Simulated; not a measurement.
# GaAs/InP: band offsets and transmission through a thin layer

Is the second crystal in GaAs/InP a barrier for electrons, for holes, or both? The lead is GaAs zinc blende(001) and the layer set into it InP zinc blende(001), on a common net of side 4.066 Å (+0.0 % and -3.5 % against typed lattice constants near PBE's). Layer spacings come from each crystal relaxed along the normal on that net, and the joins take bond lengths estimated from both crystals. The first steps treat the bulk crystals alone.

Method: PBE DFT, plane waves, PAW files, in the first sound run; inputs show where later runs differ.

Report form: the programs' logs are mostly left out.

## Step 1: Starting point

Symmetry: F-43m, No. 216, cubic system. The conventional cell has a = 5.750 Å, b = 5.750 Å, c = 5.750 Å, α = 90.00°, β = 90.00°, γ = 90.00°. Ga has 4 As at 2.49 Å nearest. As has 4 Ga at 2.49 Å nearest. Farther neighbours are not listed.

## Step 2: Relaxing along the normal, strain 0, crystal GaAs zinc blende(001)

The crystal is held to the common net and relaxed along the normal.

input.yaml reads:

```yaml
crystal:
  lattice:
    - [4.066, 0.0, 0.0]
    - [0.0, 4.066, 0.0]
    - [0.0, 0.0, 5.7498653588]
  atoms:
    - { symbol: Ga, position: [0.0, 0.0, 0.0] }
    - { symbol: As, position: [0.5, 0.0, 0.25] }
    - { symbol: Ga, position: [0.5, 0.5, 0.5] }
    - { symbol: As, position: [0.0, 0.5, 0.75] }
kpoints:
  mp_grid: { grid: [6, 6, 4] }
scf:
  occupations: { method: fixed }
  max_iter: 120
hamiltonian:
  xc: pbe
output: {}
relax:
  f_tol: 0.01
  max_steps: 40
  cell: { fix: [a, b, angles] }
```

Started as:

```
$ dft run input.yaml --threads 4 --pin off --max-ram 10240MiB --backend cpu --events-out ev --progress --plain --runs-dir out
```

It took 5.7 s on 4 threads of Arm Neoverse V1, shared host; peak memory 0.4 GiB; 21 s of CPU time.

Step by step:

```csv
step,energy less that of the first step (eV),largest force component (eV/Å),pressure (GPa),volume (Å³)
1,0.0000,0.0000,-0.19,95.06
2,-0.0004,0.0000,0.00,94.76
3*,-0.0003,0.0000,0.00,94.76
```

Relaxation steps marked * repeat the geometry before them on a plane-wave basis chosen anew for their cell, so energy and pressure can jump there.

The run keeps the 16 symmetry operations that it works with, so distortions that break them were not tested.

```csv
cell as run,before,after,change
a (Å),4.066,4.066,+0.0 %
b (Å),4.066,4.066,+0.0 %
c (Å),5.750,5.732,-0.3 %
volume (Å³/atom),23.76,23.69,-0.3 %
```

The relaxed structure:

```cif
data_structure
_symmetry_space_group_name_H-M 'P 1'
_symmetry_Int_Tables_number 1
_cell_length_a 4.0660
_cell_length_b 4.0660
_cell_length_c 5.7320
_cell_angle_alpha 90.000
_cell_angle_beta 90.000
_cell_angle_gamma 90.000
_cell_volume 94.76
loop_
_atom_site_label
_atom_site_type_symbol
_atom_site_fract_x
_atom_site_fract_y
_atom_site_fract_z
_atom_site_occupancy
Ga1 Ga 0.00000 0.00000 0.00000 1
As2 As 0.50000 0.00000 0.25000 1
Ga3 Ga 0.50000 0.50000 0.50000 1
As4 As 0.00000 0.50000 0.75000 1
```

This step gave:

```yaml
free_energy: -17279.7026 eV
fermi_energy: 7.564 eV
pressure: 0.004003 GPa
```

The cell shrank by 0.3 % in volume.

## Step 3: Band edges, strain 0, crystal GaAs zinc blende(001)

The band edges of this cell are searched, off the mesh as well.

Edit input.yaml of step 2 so:

```diff
@@ -4,3 +4,3 @@
     - [0.0, 4.066, 0.0]
-    - [0.0, 0.0, 5.7498653588]
+    - [0.0, 0.0, 5.7319695586]
   atoms:
@@ -12,2 +12,3 @@
   mp_grid: { grid: [6, 6, 4] }
+  band_path: { path: [VBM, CBM], npoints: 24 }
 scf:
@@ -17,6 +18,7 @@
   xc: pbe
-output: {}
-relax:
-  f_tol: 0.01
-  max_steps: 40
-  cell: { fix: [a, b, angles] }
+output:
+  eigenvalues: true
+checkpoint:
+  write: GaAs.run
+  compress: false
+  write_wavefunctions: false
```

Wall time 9.9 s (4 threads); peak memory 0.38 GiB.

Numbers from this step:

```yaml
gap_on_the_k_mesh: 0.1537 eV
gap_on_path: 0.1537 eV, by band count; negative where bands overlap
edge_places_on_path: 0, 0 1/A along the path
```

Levels at VBM (eV): -6.60, -2.54, -2.54, -0.02, -0.02, 0.00, 0.15, 1.53, 1.65, 3.71, 3.72, 3.72.

The searched edges give 0.154 eV, as on the mesh.

## Step 4: Relaxing along the normal, strain -0.0352, crystal InP zinc blende(001)

System of this step: InP. It takes space group I-4m2 (No. 119, tetragonal). Conventional cell: a = 4.066 Å, b = 4.066 Å, c = 6.107 Å, α = 90.00°, β = 90.00°, γ = 90.00°. Nearest to In lie 4 P at 2.54 Å. P has 4 In at 2.54 Å nearest. Farther neighbours are not listed.

input.yaml reads:

```yaml
crystal:
  lattice:
    - [4.066, 0.0, 0.0]
    - [0.0, 4.066, 0.0]
    - [0.0, 0.0, 6.1068653588]
  atoms:
    - { symbol: In, position: [0.0, 0.0, 0.0] }
    - { symbol: P, position: [0.5, 0.0, 0.25] }
    - { symbol: In, position: [0.5, 0.5, 0.5] }
    - { symbol: P, position: [0.0, 0.5, 0.75] }
kpoints:
  mp_grid: { grid: [6, 6, 4] }
scf:
  occupations: { method: fixed }
  max_iter: 120
hamiltonian:
  xc: pbe
output: {}
relax:
  f_tol: 0.01
  max_steps: 40
  cell: { fix: [a, b, angles] }
```

It took 5.8 s on 4 threads; peak memory 0.38 GiB.

The steps of the relaxation:

```csv
step,energy less that of the first step (eV),largest force component (eV/Å),pressure (GPa),volume (Å³)
1,0.0000,0.0000,3.03,100.96
2,-0.0033,0.0000,2.13,102.18
3,-0.0035,0.0000,2.25,102.01
4*,-0.0037,0.0000,2.25,102.01
```

Relaxation steps marked * repeat the geometry before them on a plane-wave basis chosen anew for their cell, so energy and pressure can jump there.

The run keeps the 16 symmetry operations that it works with, so distortions that break them were not tested.

```csv
"conventional cell, symmetrised",before,after,change
a (Å),4.066,4.066,+0.0 %
b (Å),4.066,4.066,+0.0 %
c (Å),6.107,6.171,+1.0 %
volume (Å³/atom),25.24,25.50,+1.0 %
```

The relaxed structure:

```xyz
4
Lattice="4.0660 0.0000 0.0000 0.0000 4.0660 0.0000 0.0000 0.0000 6.1705" Properties=species:S:1:pos:R:3 pbc="T T T"
In    0.0000    0.0000    0.0000
P     2.0330    0.0000    1.5426
In    2.0330    2.0330    3.0853
P     0.0000    2.0330    4.6279
```

This step gave:

```
free energy  : -12707.9310 eV
Fermi energy : 6.951 eV
pressure     : 2.250 GPa
```

The cell grew by 1.0 % in volume.

## Step 5: Band edges, strain -0.0352, crystal InP zinc blende(001)

The band edges of the next crystal.

Edit input.yaml of step 4 so:

```diff
@@ -4,3 +4,3 @@
     - [0.0, 4.066, 0.0]
-    - [0.0, 0.0, 6.1068653588]
+    - [0.0, 0.0, 6.1705099427]
   atoms:
@@ -12,2 +12,3 @@
   mp_grid: { grid: [6, 6, 4] }
+  band_path: { path: [VBM, CBM], npoints: 24 }
 scf:
@@ -17,6 +18,7 @@
   xc: pbe
-output: {}
-relax:
-  f_tol: 0.01
-  max_steps: 40
-  cell: { fix: [a, b, angles] }
+output:
+  eigenvalues: true
+checkpoint:
+  write: InP.run
+  compress: false
+  write_wavefunctions: false
```

Run time: 7 s. Hardware: 4 threads; peak memory 0.36 GiB; 26 s of CPU time.

This step gave:

| Quantity | Value |
| --- | --- |
| gap on the k-mesh | 0.4922 eV |
| gap on path | 0.4922 eV, by band count; negative where bands overlap |

Levels at VBM (eV): -6.09, -2.12, -2.12, -0.37, 0.00, 0.00, 0.49, 1.94, 2.57, 3.96.

The searched edges give 0.492 eV, as on the mesh.

## Step 6: Transmission through the layer, stack GaAs 12 / InP 2, barrier thickness 3.29 Å

This step: PBE DFT, plane waves, PAW files; ballistic transmission by layer matching, the first crystal as both leads.

System of this step: GaAs (12) / InP (2). The cell holds 14 atoms: 6 As, 6 Ga, 1 P and 1 In. Cell: a = 4.066 Å, b = 4.066 Å, c = 20.452 Å, α = 84.3°, β = 84.3°, γ = 90.0°. Regions: 0: GaAs, 12 atoms (6 As and 6 Ga); 1: InP, 2 atoms (1 P and 1 In). The structure's axis is c.

The layer is set into the first crystal, whose middle serves as both leads. T(E) is solved over a window about the lead's gap, at the wavevectors (0, 0).

input.yaml reads:

```yaml
crystal:
  lattice:
    - [4.066, 0.0, 0.0]
    - [0.0, 4.066, 0.0]
    - [2.033, 2.033, 20.2490822754]
  atoms:
    - { symbol: As, position: [0.5, 0.0, 0.0] }
    - { symbol: Ga, position: [0.4646158683, 0.4646158683, 0.0707682635] }
    - { symbol: As, position: [-0.0707682635, 0.4292317365, 0.141536527] }
    - { symbol: Ga, position: [-0.1061523952, -0.1061523952, 0.2123047904] }
    - { symbol: As, position: [0.358463473, -0.141536527, 0.2830730539] }
    - { symbol: Ga, position: [0.3230793413, 0.3230793413, 0.3538413174] }
    - { symbol: As, position: [-0.2123047904, 0.2876952096, 0.4246095809] }
    - { symbol: Ga, position: [-0.2476889222, -0.2476889222, 0.4953778443] }
    - { symbol: As, position: [0.2169269461, -0.2830730539, 0.5661461078] }
    - { symbol: Ga, position: [0.1815428143, 0.1815428143, 0.6369143713] }
    - { symbol: As, position: [-0.3538413174, 0.1461586826, 0.7076826348] }
    - { symbol: Ga, position: [-0.3892254491, -0.3892254491, 0.7784508983] }
    - { symbol: P, position: [0.0811966287, -0.4188033713, 0.8376067427] }
    - { symbol: In, position: [0.0431053348, 0.0431053348, 0.9137893303] }
kpoints:
  mp_grid: { grid: [6, 6, 1] }
scf:
  occupations: { method: fermi_dirac, width: 0.02585 }
  max_iter: 120
hamiltonian:
  xc: pbe
output:
  eigenvalues: true
  transmission:
    leads: [[5, 7]]
    kpoints: [[0.0, 0.0]]
    e_range: [-1.58, 2.12]
    de: 0.05
  write_potential: true
  write_density: true
  volumetric_format: npy
```

Run time: 37 s. Hardware: 4 threads; peak memory 1.4 GiB; 2.4 min of CPU time.

This step gave:

| Item | Value |
| --- | --- |
| free energy | -58192.9881 eV |
| Fermi energy | 7.632 eV |
| potential step in the lower lead | 3.2 meV |
| slowest decay in the lead, at its filling level | 0.0074 Å⁻¹ |

One spin. Transmission, mean over the listed wavevectors against energy, zero at the Fermi level:

energy (eV), transmission, mean over the listed wavevectors and a bar:
```
    -1.58       1.80 ########################
    -1.43       1.86 #########################
    -1.33       1.90 ##########################
    -1.18       1.97 ##########################
    -1.08       2.01 ###########################
    -0.93       2.07 ############################
    -0.83       2.10 ############################
    -0.68       2.16 #############################
    -0.58       2.19 #############################
    -0.43       2.23 ##############################
    -0.33       2.23 ##############################
    -0.28       2.22 ##############################
    -0.18       2.10 ############################
    -0.03       0.00 
     0.02       0.00 
     0.07       1.00 #############
     0.22       0.98 #############
     0.32       0.98 #############
     0.47       0.97 #############
     0.57       0.96 #############
     0.72       0.95 #############
     0.82       0.93 ############
     0.97       0.83 ###########
     1.12       0.29 ####
     1.22       0.23 ###
     1.37       0.86 ############
     1.47       1.02 ##############
     1.62       1.38 ###################
     1.72       1.40 ###################
     1.87       1.42 ###################
     1.97       1.42 ###################
     2.12       1.36 ##################
```

Lower lead, k parallel (0, 0); values up to 1.5 1/Å, a degenerate pair printed once or twice; energies at which all values exceed this have no row. The Im kz of the slowest decaying states by energy, zero at the Fermi level:

```csv
energy (eV),decay 1 (Å⁻¹),decay 2 (Å⁻¹),decay 3 (Å⁻¹),decay 4 (Å⁻¹)
-1.380,0.798,-,-,-
-1.180,0.769,-,-,-
-0.980,0.738,1.49,1.49,-
-0.780,0.706,1.48,-,-
-0.580,0.672,1.47,1.47,-
-0.380,0.637,1.45,1.45,-
-0.180,0.600,1.44,1.44,-
0.020,0.00745,0.114,0.114,0.560
0.220,0.169,0.169,0.518,1.41
0.420,0.204,0.204,0.471,1.39
0.620,0.228,0.228,0.418,1.38
0.820,0.246,0.246,0.358,1.36
1.020,0.258,0.258,0.284,1.35
1.220,0.180,0.266,0.266,1.33
1.420,0.270,0.271,1.32,-
1.620,0.272,0.272,1.30,-
1.820,0.270,0.270,1.28,1.28
2.020,0.265,0.265,1.27,1.27
```

Lower lead, k parallel (0, 0). Table of Re kz of states that move upwards by energy, zero at the Fermi level:

```csv
energy (eV),channel 1 (Å⁻¹),channel 2 (Å⁻¹),channel 3 (Å⁻¹)
-1.380,-0.452,-0.452,-0.172
-1.180,-0.397,-0.397,-0.146
-0.980,-0.342,-0.342,-0.120
-0.780,-0.288,-0.287,-0.0947
-0.580,-0.230,-0.230,-0.0691
-0.380,-0.166,-0.166,-0.0433
-0.180,-0.0754,-0.0749,-0.0164
0.020,-,-,-
0.220,0.0301,-,-
0.420,0.0563,-,-
0.620,0.0822,-,-
0.820,0.108,-,-
1.020,0.135,-,-
1.220,0.161,-,-
1.420,-0.790,0.189,1.07
1.620,-1.03,-0.659,0.217
1.820,-0.941,-0.570,0.247
2.020,-0.872,-0.495,0.281
```

At the listed wavevectors the lead's channels close after -0.13 eV and open again at +0.07 eV (grid energies). At +0.27 eV, 0.2 eV over the upper of these grid energies, the mean transmission is 0.98, and at -0.33 eV it is 2.2. In the worse lead the potential repeats within 3.2 meV, which the program lets pass.

## Step 7: Transmission through the layer, stack GaAs 12 / InP 4, barrier thickness 6.37 Å

System of this step: GaAs (12) / InP (4). The cell holds 16 atoms: 6 As, 6 Ga, 2 P and 2 In. Its edges and angles: a = 4.066 Å, b = 4.066 Å, c = 23.334 Å, α = 90.0°, β = 90.0°, γ = 90.0°. Regions: 0: GaAs, 12 atoms (6 As and 6 Ga); 1: InP, 4 atoms (2 P and 2 In). The structure's axis is c.

A thicker layer on the same net, with the same lead.

input.yaml reads:

```yaml
crystal:
  lattice:
    - [4.066, 0.0, 0.0]
    - [0.0, 4.066, 0.0]
    - [0.0, 0.0, 23.3343372467]
  atoms:
    - { symbol: As, position: [0.5, 0.0, 0.0] }
    - { symbol: Ga, position: [0.5, 0.5, 0.0614113173] }
    - { symbol: As, position: [0.0, 0.5, 0.1228226347] }
    - { symbol: Ga, position: [0.0, 0.0, 0.184233952] }
    - { symbol: As, position: [0.5, 0.0, 0.2456452694] }
    - { symbol: Ga, position: [0.5, 0.5, 0.3070565867] }
    - { symbol: As, position: [0.0, 0.5, 0.3684679041] }
    - { symbol: Ga, position: [0.0, 0.0, 0.4298792214] }
    - { symbol: As, position: [0.5, 0.0, 0.4912905387] }
    - { symbol: Ga, position: [0.5, 0.5, 0.5527018561] }
    - { symbol: As, position: [0.0, 0.5, 0.6141131734] }
    - { symbol: Ga, position: [0.0, 0.0, 0.6755244908] }
    - { symbol: P, position: [0.5, 0.0, 0.7268587776] }
    - { symbol: In, position: [0.5, 0.5, 0.7929685398] }
    - { symbol: P, position: [0.0, 0.5, 0.8590783019] }
    - { symbol: In, position: [0.0, 0.0, 0.9251880641] }
kpoints:
  mp_grid: { grid: [6, 6, 1] }
scf:
  occupations: { method: fermi_dirac, width: 0.02585 }
  max_iter: 120
hamiltonian:
  xc: pbe
output:
  eigenvalues: true
  transmission:
    leads: [[5, 7]]
    kpoints: [[0.0, 0.0]]
    e_range: [-1.58, 2.12]
    de: 0.05
  write_potential: true
  write_density: true
  volumetric_format: npy
  elf: true
```

Elapsed: 39 s, on 4 threads; peak memory 1.5 GiB.

Numbers from this step:

| Property | Result |
| --- | --- |
| free energy | -64546.9593 eV |
| Fermi energy | 7.603 eV |
| potential step in the lower lead | 3.1 meV |

One spin. Table of transmission, mean over the listed wavevectors by energy, zero at the Fermi level:

```csv
energy (eV),"transmission, mean over the listed wavevectors"
-1.58,2.86
-1.43,2.46
-1.33,2.24
-1.18,2.02
-1.08,1.92
-0.93,1.82
-0.83,1.78
-0.68,1.73
-0.58,1.70
-0.43,1.67
-0.28,1.61
-0.18,1.43
-0.03,0
0.02,0
0.07,0.969
0.22,0.938
0.32,0.928
0.47,0.915
0.57,0.905
0.72,0.883
0.82,0.854
0.97,0.724
1.12,0.0124
1.22,0.676
1.37,0.986
1.47,0.856
1.62,1.17
1.72,1.19
1.87,1.21
1.92,1.21
1.97,1.20
2.12,1.16
```

Electrostatic potential energy in the ca plane at fractional y = 0.000, with atoms of As and Ga and P and In within 0.2 Å of it. With pseudopotentials it is smooth inside the atoms' cores, unlike the true potential.

Ten even steps from '0' (-15 eV) to '9' (12 eV), each cell a mean:
```
99999999850000389999999984000048999999997300
89999999973002688999999986200368899999998620
56899999987656655689999998755665578999999865
42589999999886333268999999988523337999999988
96379999999984499438999999998359934899999998
97379999999984499637999999997369944899999998
73489999999985367348999999998437625899999998
34799999998777433479999999877643358999999887
78999999985324677899999997523577789999998742
99999999861000489999999985000158999999998400
99999999840000379999999983000048999999997200
```
Columns run along c (16.0 Å, from fractional 0.00 to 0.69 of the cell; values clipped at the 3rd and 97th percentile), rows up along a (4.1 Å). Atoms in or near the plane, at fractional coordinates: As at (0.00, 0.50), Ga at (0.18, 0.00), As at (0.25, 0.50), Ga at (0.43, 0.00), As at (0.49, 0.50), Ga at (0.68, 0.00).

Valence density in the ca plane at fractional y = 0.000, with atoms of As and Ga and P and In within 0.2 Å of it. It is the smooth field of the valence electrons, not physical close to the nuclei.

Ten steps, logarithmic in the rise over the least value, from '0' (0 e/Å³) to '9' (36 e/Å³), each cell a mean:
```
00000000013785100000000001487410000000000258
00000000001332110000000001233211000000000123
11000000000111111100000000011111110000000001
43100000000011244210000000001134421000000000
86210000000002478521000000001258741000000000
96310000000002589621000000001268852000000000
64210000000011366410000000001246631000000000
22100000000011222110000000001122210000000001
10000000001221111000000000122111100000000012
00000000012563100000000001365310000000000146
00000000014996200000000001599510000000000269
```
Columns run along c (16.0 Å, from fractional 0.00 to 0.69 of the cell), rows up along a (4.1 Å). Atoms in or near the plane, at fractional coordinates: As at (0.00, 0.50), Ga at (0.18, 0.00), As at (0.25, 0.50), Ga at (0.43, 0.00), As at (0.49, 0.50), Ga at (0.68, 0.00).

ELF in the ca plane at fractional y = 0.000, with atoms of As and Ga and P and In within 0.2 Å of it. It is the smooth field of the valence electrons, not physical close to the nuclei.

Ten even steps from '0' (0.00) to '9' (0.88), each cell a mean:
```
00012210013321000002221002331000001122000223
00012222235654200001222224664200000122222246
10001223468876420000122358986520000112222478
20000124687666641000013699867752000011235786
41000013675225762000003796116863000000136763
41000013674225763000003795005873100000136762
31000014776446652000013799437862000001136775
10000123578766531000113579987631000012223687
00001222347765310001222236875310000122322367
00012221123542100001221013442100000122101234
00012211112310000002320102221000001122000222
```
Columns run along c (16.0 Å, from fractional 0.31 to 1.00 of the cell), rows up along a (4.1 Å). Atoms in or near the plane, at fractional coordinates: Ga at (0.43, 0.00), As at (0.49, 0.50), Ga at (0.68, 0.00), P at (0.73, 0.50), In at (0.93, 0.00).

At the listed wavevectors the lead's channels close after -0.13 eV and open again at +0.07 eV (grid energies). At +0.27 eV, 0.2 eV over the upper of these grid energies, the mean transmission is 0.93, and at -0.33 eV it is 1.6. In the worse lead the potential repeats within 3.1 meV, which the program lets pass.

[end of part 1 of 3]

[Logs are printed without paths, hosts, clocks, repeated set-up lines and the standing remarks that a program may print on its own settings, such as how far it seeks lower states.]

[Hosts, paths, dates, database ids (printed as entryN), source tags and the programs' standing remarks are cut or masked in the printed files.]
